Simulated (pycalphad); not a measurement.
## Phase fractions of Al-9.04W (at.%)

Computed with pycalphad from the COST 507 light-alloy database (1999), at 1 atm. The database dates from 1999; later assessments differ in places, in temperatures and in the compounds included. Amounts are mole fractions of atoms. Kinetics are ignored, which matters at the lower temperatures.

```json
[
 {"T (K)": "1625", "LIQUID": "1.000", "AL4W": "-", "AL5W": "-", "AL12W": "-"},
 {"T (K)": "1550", "LIQUID": "0.805", "AL4W": "0.195", "AL5W": "-", "AL12W": "-"},
 {"T (K)": "1475", "LIQUID": "0.655", "AL4W": "0.345", "AL5W": "-", "AL12W": "-"},
 {"T (K)": "1400", "LIQUID": "0.603", "AL4W": "0.397", "AL5W": "-", "AL12W": "-"},
 {"T (K)": "1325", "LIQUID": "0.578", "AL4W": "0.422", "AL5W": "-", "AL12W": "-"},
 {"T (K)": "1250", "LIQUID": "0.564", "AL4W": "0.436", "AL5W": "-", "AL12W": "-"},
 {"T (K)": "1175", "LIQUID": "0.557", "AL4W": "0.443", "AL5W": "-", "AL12W": "-"},
 {"T (K)": "1100", "LIQUID": "0.462", "AL4W": "-", "AL5W": "0.538", "AL12W": "-"},
 {"T (K)": "1025", "LIQUID": "0.459", "AL4W": "-", "AL5W": "0.541", "AL12W": "-"},
 {"T (K)": "950", "LIQUID": "-", "AL4W": "-", "AL5W": "0.150", "AL12W": "0.850"},
 {"T (K)": "875", "LIQUID": "-", "AL4W": "-", "AL5W": "0.150", "AL12W": "0.850"},
 {"T (K)": "800", "LIQUID": "-", "AL4W": "-", "AL5W": "0.150", "AL12W": "0.850"},
 {"T (K)": "725", "LIQUID": "-", "AL4W": "-", "AL5W": "0.150", "AL12W": "0.850"},
 {"T (K)": "650", "LIQUID": "-", "AL4W": "-", "AL5W": "0.150", "AL12W": "0.850"},
 {"T (K)": "575", "LIQUID": "-", "AL4W": "-", "AL5W": "0.150", "AL12W": "0.850"},
 {"T (K)": "500", "LIQUID": "-", "AL4W": "-", "AL5W": "0.150", "AL12W": "0.850"}
]
```

Database names, with the compositions (at.%) that they take in these runs: AL4W: Al 80 W 20; AL5W: Al 83 W 17; AL12W: Al 92 W 8.
